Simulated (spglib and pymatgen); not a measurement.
**Tm8In3Co: a form to analyse**

This cell was written in a non-standard basis with a shifted origin.

```
Tm8In3Co
1.0
    5.07283     8.78639     6.91152
   10.14565     0.00000     0.00000
   10.14565     0.00000    -6.91152
Co In Tm
2 6 16
Cartesian
  9.31173   1.81026  -3.92982
 14.38451   4.73903  -0.47406
  6.83011   6.23509   2.78970
 11.79326   6.23509   2.78970
  9.31158   4.80229  -0.66606
  6.72048   0.31420  -0.66606
  1.75723   0.31420  -0.66606
 14.38455   1.74700  -4.12182
 14.38451   4.73903  -3.13707
 16.73764   6.09767  -0.95151
 17.46533   2.96031  -2.38752
 19.45733   7.66788   0.98793
 14.38445   2.02184  -0.95158
 14.38441   8.29646   4.52400
 17.10420   0.45171  -4.40727
 12.03137   6.09767  -0.95151
 14.38456   7.03922   1.06824
  9.31173   1.81026   0.31869
  6.23080   3.58898   1.06824
 11.30368   2.96031  -2.38752
  9.31178   4.52745   2.50418
  9.31168   7.66788   4.44369
 11.66481   0.45171  -4.40727
 12.39256   3.58898   1.06824
```

What is the symmetry of this crystal? Give space group, standard cell and sites.

Hexagonal, point group 6mm, Pearson symbol hP24; the primitive cell holds 24 atoms. Sites, in one of the equivalent choices of origin:

Space group P6₃mc (No. 186); a = 10.146 Å, b = 10.146 Å, c = 6.912 Å, α = 90.00°, β = 90.00°, γ = 120.00°

| atom | site | symmetry | x | y | z |
|---|---|---|---|---|---|
| Tm | 6c | .m. | 0.0715 | 0.5358 | 0.0126 |
| Tm | 6c | .m. | 0.3574 | 0.1787 | 0.2204 |
| Tm | 2b | 3m. | 0.3333 | 0.6667 | 0.4042 |
| Tm | 2a | 3m. | 0.0000 | 0.0000 | 0.0010 |
| In | 6c | .m. | 0.1631 | 0.3261 | 0.2617 |
| Co | 2b | 3m. | 0.6667 | 0.3333 | 0.2895 |

The structure is the DFT-relaxed one (GGA, GGA+U or r2SCAN) of Materials Project entry mp-1192642. (spglib and pymatgen; tolerance 0.01 Å.)
